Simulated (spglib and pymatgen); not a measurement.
Space group Cmcm (No. 63); a = 4.057 Å, b = 10.360 Å, c = 5.732 Å, α = 90.00°, β = 90.00°, γ = 90.00°

```tsv
atom	site	symmetry	x	y	z
Er	4c	m2m	0.0000	0.6898	0.2500
Al	4a	2/m..	0.0000	0.0000	0.0000
Ge	4c	m2m	0.0000	0.3931	0.2500
```

Do the factor-group analysis of the Γ-point phonons.

Point group mmm, 6 atoms in the primitive cell, 18 modes. Γ = 2Ag + 2B1g + 2B3g + Au + 4B1u + 4B2u + 3B3u. Acoustic: B1u + B2u + B3u. IR active: 3B1u + 3B2u + 2B3u. Raman active: 2Ag + 2B1g + 2B3g. Silent: Au. (Labels as in phonopy's character tables, standard setting.)

Coordinates from mp-1024985 of the Materials Project (computed, not measured). Worked out with spglib and pymatgen to 0.01 Å.
